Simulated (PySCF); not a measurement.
Job for PySCF: R-M06-2X/def2-TZVPP on C4H6 (SMILES CC#CC).

```python
from pyscf import gto, dft

mol = gto.M(
    atom='''
    C     2.04699106    0.17974602    0.08321974
    C     0.59784739    0.05238409    0.02434842
    C    -0.59782961   -0.05259811   -0.02434608
    C    -2.04699022   -0.17974044   -0.08321875
    H     2.53716683   -0.68572796   -0.36830775
    H     2.38613416    1.07056329   -0.45028577
    H     2.39393240    0.25779760    1.11604228
    H    -2.36640852   -0.60866047   -1.03568116
    H    -2.41841009   -0.82672171    0.71469416
    H    -2.53243340    0.79295769    0.02353490
    ''',
    basis='def2-tzvpp',
    charge=0, spin=0, verbose=4, max_memory=1800)
mf = dft.RKS(mol, xc='m062x').density_fit(auxbasis='def2-universal-jkfit')
mf.grids.level = 4
mf.conv_tol = 1e-9
mf.max_cycle = 150
mf.kernel()
mf.dip_moment()
```

Problem. Predict the final total energy.

Solution. -155.9605 hartree.
